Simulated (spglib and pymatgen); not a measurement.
## NdNiC$_{2}$: a form to analyse

This cell was written in a non-standard basis with a shifted origin.

```xyz
4
Lattice="3.8473 2.2557 -3.0436 0.0000 2.2557 3.0436 0.0000 -4.5114 0.0000" Properties=species:S:1:pos:R:3 pbc="T T T"
C      2.1898     0.4348    -1.3539
C      2.1898    -2.7169    -1.3539
Nd     0.2662    -1.1411    -0.1457
Ni     2.1898     1.1146     0.5321
```

Task: Find the space group, the conventional cell and the occupied Wyckoff positions.

Result: Orthorhombic, point group mm2, Pearson symbol oS8; the primitive cell holds 4 atoms. Sites, in one of the equivalent choices of origin:

Space group Amm2 (No. 38); a = 3.847 Å, b = 4.511 Å, c = 6.087 Å, α = β = γ = 90.00°

| atom | site | symmetry | x | y | z |
|---|---|---|---|---|---|
| Nd | 2a | mm2 | 0.0000 | 0.0000 | 0.0039 |
| Ni | 2b | mm2 | 0.5000 | 0.5000 | 0.1152 |
| C | 4e | m.. | 0.5000 | 0.1507 | 0.3054 |

Structure: Materials Project mp-5383, relaxed with DFT. Worked out with spglib and pymatgen to 0.01 Å.
